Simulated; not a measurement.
# C on Al(111): change of the work function

How does C on the fcc site change the work function of Al(111) as the layer fills?

Main program and level: unnamed code; plane-wave DFT, PBE, built-in PAW (set soft_1); PAW set soft_1.

## 1. Set-up

The cell holds 4 atoms: 4 Al. Cell: a = 2.864 Å, b = 2.864 Å, c = 25.015 Å, α = 90.0°, β = 90.0°, γ = 60.0°. Vacuum lies along c.

## 2. The clean slab

The bare slab comes first, as the zero from which every change is counted. The two lowest layers are held at bulk places and the upper ones relax. The dipole correction removes the false field that a one-sided slab makes across the periodic vacuum, so each face gets a flat vacuum level of its own.

The input, input.yaml:

```yaml
crystal:
  lattice:
    - [2.8637824638, 0.0, 0.0]
    - [1.4318912319, 2.4801083646, 0.0]
    - [0.0, 0.0, 25.0148057707]
  atoms:
    - { symbol: Al, position: [0.0, 0.0, 0.3597869231] }
    - { symbol: Al, position: [0.3333333333, 0.3333333333, 0.4532623077] }
    - { symbol: Al, position: [0.6666666667, 0.6666666667, 0.5467376923] }
    - { symbol: Al, position: [0.0, 0.0, 0.6402130769] }
kpoints:
  mp_grid: { grid: [12, 12, 1] }
hamiltonian:
  xc: pbe
  pseudopotentials: { kind: paw, paw: { folder: soft_1 } }
scf:
  occupations: { method: fermi_dirac, width: 0.1 }
  convergence: { dr2_threshold: 1.0e-08 }
efield:
  axis: 3
  dipole_correction: true
  ramp_position: 0.97
  ramp_width: 0.06
relax:
  f_tol: 0.02
  max_steps: 60
  constraints: [{ sites: [0, 1] }]
output:
  write_potential: true
  write_density: true
  volumetric_format: npy
```

On the command line:

```sh
> dft run input.yaml --threads 2 --pin off --max-ram 4096MiB --backend cpu --events-out ev --progress --plain --runs-dir out
```

Numbers of over 12 decimals in the logs are rounded to 6 here.

What it wrote:

```text
Engine: dft, x86_64-unknown-linux-gnu
Pseudopotentials: kind: paw
Pseudopotential: Al, paw, valence charge 3, recommended cutoff 420 eV (normal), soft_1/Al.paw
Functional definition: PBE
  parameter kappa = 0.804
  parameter beta = 0.066725
  exchange = pbe_x(kappa = kappa, mu = beta*pi^2/3)
  correlation = pbe_c(beta = beta)
Crystal: 4 atoms, lattice volume = 177.667 Å³
Basis set: ecut = 420 eV, 3467 PW (Γ), exchange–correlation on 40×40×360 points (8 copies of the dense FFT grid, shifted against one another)
Bands: 10, of which v1, the nominal top of the filled ones, is band 6 counted from 1 (5 counted from 0)
Symmetry: 6 space group operations
k-points: 19 of 144 (time reversal used)
Non-local potential: Al, projectors of the file, l = 0: 2, l = 1: 2, l = 2: 1
PAW form: soft (Blöchl's): semilocal exchange-correlation on the pseudo side does not see the compensation charge
PAW one-centre angular grid: Al, 110 points (default); XC on 64 Gauss nodes
Initial density: superposition of atomic densities (neutral atoms: chi_scale 0, normalization atom)
Initial wavefunctions: pseudopotential atomic-orbital guess
Functional: x = pbe(κ = 0.804, μ = 0.219515), c = pbe(β = 0.066725)
SCF iter   1: F=—  HF=-2149.892272 eV  |F-HF|=—  |Δ(HF+E_count)|=         —  Δρ=1.74e-2  dr2=4.45e0  ethr=3.10e-3  p=0.000 e·Å  D=3.73e-14 V/Å  ΔV_dip=-0.00 eV  dr2_dipole=1.92e-6  V_vac-E_F(+/−)=6.46/6.46 eV  ⟨swp⟩=9.1  Hψ=1823  notcnv=0
efield: sawtooth ramp at fractional position 0.9700 (set: `efield.ramp_position`, or a place that a band, a saddle search or an elastic batch's reference lends), width 0.0600; the density the first Hamiltonian is built on has a dipole p = 0.000 e·Å; the dipole correction subtracts the counter field D = 3.73e-14 V/Å, which shifts the + side's vacuum level by -0.00 eV against the − side's; the planar-averaged density in the ramp window peaks in size at 2.1e-8 e/Å³
preconditioner: auto → LDOS  [metal: Δε(μ)=0.103 eV  Ē_g=6.798 eV  σ=0.100 eV  W_gap=0.25  n_scr=12 (ndim 8)  ℏωp=9.7 eV  f_vac=0.496  D(μ)=1.85/eV (n_scr^D=10)  β→1.0]
SCF iter   2: F=—  HF=-2149.271364 eV  |F-HF|=—  |Δ(HF+E_count)|=   6.21e-1  Δρ=6.71e-3  dr2=1.34e-1  ethr=3.10e-3  p=-0.000 e·Å  D=-1.14e-4 V/Å  ΔV_dip=0.00 eV  dr2_dipole=5.05e-6  V_vac-E_F(+/−)=4.28/4.28 eV  ⟨swp⟩=3.2  Hψ=511  notcnv=0
SCF iter   3: F=—  HF=-2149.287404 eV  |F-HF|=—  |Δ(HF+E_count)|=   1.60e-2  Δρ=1.81e-3  dr2=3.77e-2  ethr=1.12e-3  p=-0.000 e·Å  D=-3.21e-5 V/Å  ΔV_dip=0.00 eV  dr2_dipole=2.75e-7  V_vac-E_F(+/−)=4.34/4.34 eV  ⟨swp⟩=2.4  Hψ=354  notcnv=0
SCF iter   4: F=—  HF=-2149.281724 eV  |F-HF|=—  |Δ(HF+E_count)|=   5.68e-3  Δρ=5.10e-4  dr2=4.40e-3  ethr=3.14e-4  p=-0.000 e·Å  D=-1.65e-5 V/Å  ΔV_dip=0.00 eV  dr2_dipole=6.42e-9  V_vac-E_F(+/−)=4.17/4.17 eV  ⟨swp⟩=2.1  Hψ=337  notcnv=0
SCF iter   5: F=—  HF=-2149.281231 eV  |F-HF|=—  |Δ(HF+E_count)|=   4.93e-4  Δρ=1.49e-4  dr2=2.21e-4  ethr=3.67e-5  p=-0.000 e·Å  D=-7.75e-6 V/Å  ΔV_dip=0.00 eV  dr2_dipole=2.18e-10  V_vac-E_F(+/−)=4.09/4.09 eV  ⟨swp⟩=2.3  Hψ=321  notcnv=0
SCF iter   6: F=—  HF=-2149.281228 eV  |F-HF|=—  |Δ(HF+E_count)|=   2.44e-6  Δρ=2.47e-5  dr2=5.61e-6  ethr=1.84e-6  p=-0.000 e·Å  D=-2.09e-6 V/Å  ΔV_dip=0.00 eV  dr2_dipole=1.03e-12  V_vac-E_F(+/−)=4.06/4.06 eV  ⟨swp⟩=2.5  Hψ=302  notcnv=0
SCF iter   7: F=—  HF=-2149.281270 eV  |F-HF|=—  |Δ(HF+E_count)|=   4.19e-5  Δρ=4.80e-6  dr2=1.46e-7  ethr=4.68e-8  p=-0.000 e·Å  D=-4.65e-7 V/Å  ΔV_dip=0.00 eV  dr2_dipole=1.13e-11  V_vac-E_F(+/−)=4.05/4.05 eV  ⟨swp⟩=2.4  Hψ=309  notcnv=0
SCF iter   8: F=-2149.281270 eV  HF=-2149.281270 eV  |F-HF|=4.27e-9  |Δ(HF+E_count)|=   7.52e-8  Δρ=6.70e-7  dr2=1.31e-9  ethr=8.33e-11  p=-0.000 e·Å  D=-6.92e-8 V/Å  ΔV_dip=0.00 eV  dr2_dipole=1.44e-12  V_vac-E_F(+/−)=4.05/4.05 eV  ⟨swp⟩=10.4  Hψ=1396  notcnv=0
SCF 1 converged in 8 iterations: F = -2149.281270 eV  dr2 = 1.31e-9
  greatest PAW one-centre occupation: 0.463 electrons in one spin orbital (limit 2), on the Al atom at site 0 (counted from 0), in its partial waves of l = 0
relax step   1: F+E_penalty+E_count = -2149.28127027 eV  Δ(F+E_penalty+E_count) = +0.000e0 eV  max|allowed force component| = 1.323e-1 eV/Å  Δτ_max = 0.0000 Å  (8 SCF iters, accepted)
Initial density: handed on by an earlier stage of this run
Initial wavefunctions: those handed on with the density
iter 1 solved again at ethr=3.36e-4 eV; its pass at ethr=3.10e-3 eV (dr2=4.04e-2 eV) is discarded
SCF iter   1: F=—  HF=-2149.287735 eV  |F-HF|=—  |Δ(HF+E_count)|=         —  Δρ=1.35e-3  dr2=3.92e-2  ethr=3.36e-4  p=-0.000 e·Å  D=-7.10e-8 V/Å  ΔV_dip=0.00 eV  dr2_dipole=4.78e-3  V_vac-E_F(+/−)=4.05/4.05 eV  ⟨swp⟩=1.1  Hψ=1141  notcnv=0
efield: sawtooth ramp at fractional position 0.9700 (set: `efield.ramp_position`, or a place that a band, a saddle search or an elastic batch's reference lends), width 0.0600; the density the first Hamiltonian is built on has a dipole p = -0.000 e·Å; the dipole correction subtracts the counter field D = -7.10e-8 V/Å, which shifts the + side's vacuum level by +0.00 eV against the − side's; the planar-averaged density in the ramp window peaks in size at 1.4e-7 e/Å³
preconditioner: auto → LDOS  [metal: Δε(μ)=0.062 eV  Ē_g=6.503 eV  σ=0.100 eV  W_gap=0.15  n_scr=12 (ndim 8)  ℏωp=9.7 eV  f_vac=0.521  D(μ)=1.95/eV (n_scr^D=10)  β→1.0]
SCF iter   2: F=—  HF=-2149.284586 eV  |F-HF|=—  |Δ(HF+E_count)|=   3.15e-3  Δρ=4.32e-4  dr2=1.30e-3  ethr=3.27e-4  p=0.000 e·Å  D=4.44e-6 V/Å  ΔV_dip=-0.00 eV  dr2_dipole=2.66e-4  V_vac-E_F(+/−)=4.03/4.03 eV  ⟨swp⟩=1.9  Hψ=250  notcnv=0
SCF iter   3: F=—  HF=-2149.284452 eV  |F-HF|=—  |Δ(HF+E_count)|=   1.34e-4  Δρ=2.01e-4  dr2=3.24e-4  ethr=1.08e-5  p=0.000 e·Å  D=4.99e-5 V/Å  ΔV_dip=-0.00 eV  dr2_dipole=1.57e-6  V_vac-E_F(+/−)=4.02/4.02 eV  ⟨swp⟩=2.5  Hψ=347  notcnv=0
SCF iter   4: F=—  HF=-2149.284418 eV  |F-HF|=—  |Δ(HF+E_count)|=   3.38e-5  Δρ=2.11e-5  dr2=3.46e-6  ethr=2.70e-6  p=0.000 e·Å  D=7.20e-5 V/Å  ΔV_dip=-0.00 eV  dr2_dipole=1.22e-7  V_vac-E_F(+/−)=4.02/4.02 eV  ⟨swp⟩=2.1  Hψ=261  notcnv=0
SCF iter   5: F=—  HF=-2149.284426 eV  |F-HF|=—  |Δ(HF+E_count)|=   7.83e-6  Δρ=7.11e-6  dr2=1.81e-7  ethr=2.88e-8  p=0.000 e·Å  D=6.53e-5 V/Å  ΔV_dip=-0.00 eV  dr2_dipole=8.97e-9  V_vac-E_F(+/−)=4.02/4.02 eV  ⟨swp⟩=2.3  Hψ=341  notcnv=0
SCF iter   6: F=-2149.284426 eV  HF=-2149.284426 eV  |F-HF|=4.09e-9  |Δ(HF+E_count)|=   1.29e-7  Δρ=1.34e-6  dr2=9.96e-9  ethr=8.33e-11  p=0.000 e·Å  D=5.93e-5 V/Å  ΔV_dip=-0.00 eV  dr2_dipole=6.51e-11  V_vac-E_F(+/−)=4.02/4.02 eV  ⟨swp⟩=10.3  Hψ=1364  notcnv=0
SCF 2 converged in 6 iterations: F = -2149.284426 eV  dr2 = 9.96e-9
  greatest PAW one-centre occupation: 0.463 electrons in one spin orbital (limit 2), on the Al atom at site 3 (counted from 0), in its partial waves of l = 0
relax step   2: F+E_penalty+E_count = -2149.28442617 eV  Δ(F+E_penalty+E_count) = -3.156e-3 eV  max|allowed force component| = 5.714e-2 eV/Å  Δτ_max = 0.0624 Å  (6 SCF iters, accepted)
SCF iter   1: F=—  HF=-2149.284808 eV  |F-HF|=—  |Δ(HF+E_count)|=         —  Δρ=2.16e-4  dr2=1.08e-3  ethr=4.14e-5  p=0.000 e·Å  D=5.93e-5 V/Å  ΔV_dip=-0.00 eV  dr2_dipole=1.88e-4  V_vac-E_F(+/−)=4.02/4.02 eV  ⟨swp⟩=2.6  Hψ=658  notcnv=0
efield: sawtooth ramp at fractional position 0.9700 (set: `efield.ramp_position`, or a place that a band, a saddle search or an elastic batch's reference lends), width 0.0600; the density the first Hamiltonian is built on has a dipole p = 0.000 e·Å; the dipole correction subtracts the counter field D = 5.93e-5 V/Å, which shifts the + side's vacuum level by -0.00 eV against the − side's; the planar-averaged density in the ramp window peaks in size at 4.1e-8 e/Å³
preconditioner: auto → LDOS  [metal: Δε(μ)=0.067 eV  Ē_g=6.492 eV  σ=0.100 eV  W_gap=0.16  n_scr=12 (ndim 8)  ℏωp=9.7 eV  f_vac=0.520  D(μ)=1.91/eV (n_scr^D=10)  β→1.0]
SCF iter   2: F=—  HF=-2149.284702 eV  |F-HF|=—  |Δ(HF+E_count)|=   1.06e-4  Δρ=1.29e-4  dr2=8.56e-5  ethr=8.97e-6  p=0.000 e·Å  D=7.34e-5 V/Å  ΔV_dip=-0.00 eV  dr2_dipole=7.88e-7  V_vac-E_F(+/−)=4.02/4.02 eV  ⟨swp⟩=1.3  Hψ=348  notcnv=0
SCF iter   3: F=—  HF=-2149.284707 eV  |F-HF|=—  |Δ(HF+E_count)|=   5.27e-6  Δρ=2.30e-5  dr2=1.01e-5  ethr=7.13e-7  p=-0.000 e·Å  D=-1.96e-5 V/Å  ΔV_dip=0.00 eV  dr2_dipole=1.88e-6  V_vac-E_F(+/−)=4.02/4.02 eV  ⟨swp⟩=2.9  Hψ=390  notcnv=0
SCF iter   4: F=—  HF=-2149.284706 eV  |F-HF|=—  |Δ(HF+E_count)|=   1.25e-6  Δρ=5.46e-6  dr2=6.36e-7  ethr=8.38e-8  p=-0.000 e·Å  D=-4.15e-5 V/Å  ΔV_dip=0.00 eV  dr2_dipole=1.03e-7  V_vac-E_F(+/−)=4.02/4.02 eV  ⟨swp⟩=1.4  Hψ=227  notcnv=0
SCF iter   5: F=—  HF=-2149.284707 eV  |F-HF|=—  |Δ(HF+E_count)|=   9.39e-7  Δρ=9.41e-7  dr2=2.54e-9  ethr=8.33e-11  p=-0.000 e·Å  D=-4.70e-5 V/Å  ΔV_dip=0.00 eV  dr2_dipole=4.19e-10  V_vac-E_F(+/−)=4.02/4.02 eV  ⟨swp⟩=8.6  Hψ=1449  notcnv=0
SCF iter   6: F=-2149.284707 eV  HF=-2149.284707 eV  |F-HF|=3.53e-10  |Δ(HF+E_count)|=   1.17e-8  Δρ=2.34e-7  dr2=2.87e-10  ethr=2.12e-11  p=-0.000 e·Å  D=-5.11e-5 V/Å  ΔV_dip=0.00 eV  dr2_dipole=6.68e-11  V_vac-E_F(+/−)=4.02/4.02 eV  ⟨swp⟩=6.2  Hψ=1152  notcnv=0
SCF 3 converged in 6 iterations: F = -2149.284707 eV  dr2 = 2.87e-10
relax step   3: F+E_penalty+E_count = -2149.28470693 eV  Δ(F+E_penalty+E_count) = -2.808e-4 eV  max|allowed force component| = 2.477e-3 eV/Å  Δτ_max = 0.0093 Å  (6 SCF iters, accepted)
NSCF: frozen V_eff on 19 k-points
the band table was solved once a step of the walk had ended and its energy, with any forces and stress, was formed, with the checks that follow a solve (1975 applications of the Hamiltonian). They found nothing against the state; the energy, forces and stress were not computed again (output.eigenvalues in the input reference)
SCF converged after 6 iterations
Free energy (F): -2149.284707 eV
Harris-Foulkes:  -2149.284707 eV  (|F-HF|=3.53e-10)
Internal energy: -2149.222198 eV  (E = F + TS)
E sigma→0 (E₀):  -2149.253453 eV
Entropy (-TS):   -0.062509 eV (-15.627 meV/atom)
Fermi energy:    0.476011 eV
Dipole field:    D = -0.000063 V/Å  (p = -0.000062 e·Å, saw-weighted, corrected)
Work function:   Φ+ = 4.0200 eV   Φ− = 4.0184 eV
Levels:          The Fermi level and band energies are counted from a zero that moves with the ramp; work functions are not
--- Per-component energies (eV) ---
  E_band       = -44.447967
  E_kinetic    = 86.551424
  E_local      = -3012.627394  (includes V_loc(G=0)·N_el)
  E_nonlocal   = 40.274603
  E_hartree    = 1484.509183
  E_xc         = -148.583350
  E_vxc        = -113.747654  (∫ρ·V_xc dr)
  E_paw        = -1877.520906  (= ΣΔE_a)
  E_vpaw       = -13.917376  (= ΣTr[D̂ρ^β])
  E_aug_tail   = -0.000009  (compensation charges beyond the density's cutoff)
  E_efield     = 0.000000  (sawtooth field / dipole correction)
  E_vefield    = -0.000021  (∫n·V_field dr)
  E_ewald      = 1278.174250
  E_smearing   = -0.062509  (= −TS)
  E_closure    = -0.000000  (closes the sum)
  Σ components = -2149.284707   (vs F -2149.284707, Δ=0.00e0)
--- Forces (eV/Å), atoms counted from 1 ---
  atom   1  Al     0.00000000     0.00000000     0.01109409
  atom   2  Al     0.00000000     0.00000000    -0.01209662
  atom   3  Al     0.00000000     0.00000000    -0.00147315
  atom   4  Al    -0.00000000    -0.00000000     0.00247722
  max |Σ_I F_I| component: 1.55e-6 eV/Å
--- Band table (eV; the first three rows and the last of 19) ---
  k-point 0: bands = ["-10.3237", "-9.2301", "-7.6221", "-5.3483", "-2.8903", "0.0371", "2.5898", "4.0104", "4.4317", "5.4461"]
  k-point 1: bands = ["-10.1572", "-9.0644", "-7.4577", "-5.1840", "-2.7340", "0.1928", "2.7450", "4.1736", "4.5978", "5.6075"]
  k-point 2: bands = ["-9.6588", "-8.5687", "-6.9657", "-4.6934", "-2.2658", "0.6532", "3.1892", "4.6387", "5.0761", "5.6462"]
  k-point 18: bands = ["-2.6090", "-2.5315", "-2.5310", "-1.6046", "-1.6004", "-1.4779", "-0.1671", "-0.1667", "0.8291", "2.3609"]
--- Relaxed structure (3 steps of the walk, 3 accepted, 0 SCFs on fresh bases) ---
  F+E_penalty+E_count = -2149.28470693 eV   max|allowed force component| = 2.477e-3 eV/Å
  atoms:
    - { symbol: Al, position: [0.0, 0.0, 0.3597869231] }
    - { symbol: Al, position: [0.333333, 0.333333, 0.453262] }
    - { symbol: Al, position: [0.666667, 0.666667, 0.544616] }
    - { symbol: Al, position: [0, 0, 0.637885] }
```

Run time: 2.8 s. Hardware: 2 threads of Intel Xeon 6975P-C (Granite Rapids), shared host; peak memory 0.43 GiB.

Relaxation path:

```
step  energy less that of the first step (eV)  largest force component (eV/Å)
   1                                   0.0000                          0.1323
   2                                  -0.0032                          0.0571
   3                                  -0.0034                          0.0025
```

The run keeps the 6 symmetry operations that it works with, so distortions that break them were not tested.

The atoms that moved most (Å):

```
atom     dx     dy      dz  length
 Al4  0.000  0.000  -0.058   0.058
 Al3  0.000  0.000  -0.053   0.053
```

The relaxed structure:

```cif
data_structure
_symmetry_space_group_name_H-M 'P 1'
_symmetry_Int_Tables_number 1
_cell_length_a 2.8638
_cell_length_b 2.8638
_cell_length_c 25.0148
_cell_angle_alpha 90.000
_cell_angle_beta 90.000
_cell_angle_gamma 60.000
_cell_volume 177.67
loop_
_atom_site_label
_atom_site_type_symbol
_atom_site_fract_x
_atom_site_fract_y
_atom_site_fract_z
_atom_site_occupancy
Al1 Al 0.00000 0.00000 0.35979 1
Al2 Al 0.33333 0.33333 0.45326 1
Al3 Al 0.66667 0.66667 0.54462 1
Al4 Al 0.00000 0.00000 0.63789 1
```

Numbers from this step:

```yaml
energy_at_zero_smearing: -2149.2535 eV
work_function_upper_face: 4.020 eV
dipole_along_the_normal: -6.16e-5 e·Å
```

Running mean over 2.338 Å of the planar mean; the ramp of the sawtooth is left out. Table of electron's electrostatic potential energy less the Fermi level by z:

```
z (Å)  electron's electrostatic potential energy less the Fermi level (eV)
    4                                                                 4.02
    5                                                                 4.01
    6                                                                 3.92
    7                                                                 2.91
    8                                                               -1.000
    9                                                                -3.91
   10                                                                -4.08
   11                                                                -4.11
   12                                                                -4.28
   13                                                                -4.27
   14                                                                -4.12
   15                                                                -4.10
   16                                                                -3.88
   17                                                               -0.823
   18                                                                 3.02
   19                                                                 3.93
   20                                                                 4.01
   21                                                                 4.02
```

The relaxation took 3 steps and lowered the energy by 0.0034 eV; the largest force on the free atoms ends at 0.0025 eV/Å.

The work function of the upper face is 4.02 eV.

(Part 1 of 4 ends here.)

[Logs are printed without paths, hosts, clocks, repeated set-up lines and the standing remarks that a program may print on its own settings, such as how far it seeks lower states.]

[Hosts, paths, dates, database ids (printed as entryN), source tags and the programs' standing remarks are cut or masked in the printed files.]

[Maps of the electrostatic potential energy from the program leave out the sawtooth potential of an applied field or a dipole correction, so their vacuum need not be flat; planar profiles and work functions include it.]
